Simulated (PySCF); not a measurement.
A structure optimised at PBE-D3(BJ)/def2-TZVP, used in a PySCF frequency run:

```
Al
Cl 1 2.0117
Cl 1 2.0117 2 180.00
```
Charge +1, spin multiplicity 1.

Problem. Write its SMILES, formula and point group.

Solution. [Cl][Al+][Cl], AlCl2, D∞h

Problem. What are its rotational constants (standard atomic weights)?

Solution. 1.7614 GHz (linear rotor, B only)
